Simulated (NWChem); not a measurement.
Isomers of C2H5NOSi, each optimised at B3LYP/6-31G* with NWChem, gas phase unless a solvent is named. Flexible species stand in one conformer each, which need not be the lowest. Pople sets run with spherical d functions.

A: N[Si@H]1C=CO1
B: C1=NC[SiH2]O1
C: O1[Si@H](C)N=C1
D: N1[SiH2]OC=1C

Task: Rank them by dipole (D), B3LYP/6-31G*, lowest first.

Result: D (0.84), B (1.53), A (1.69), C (1.97)
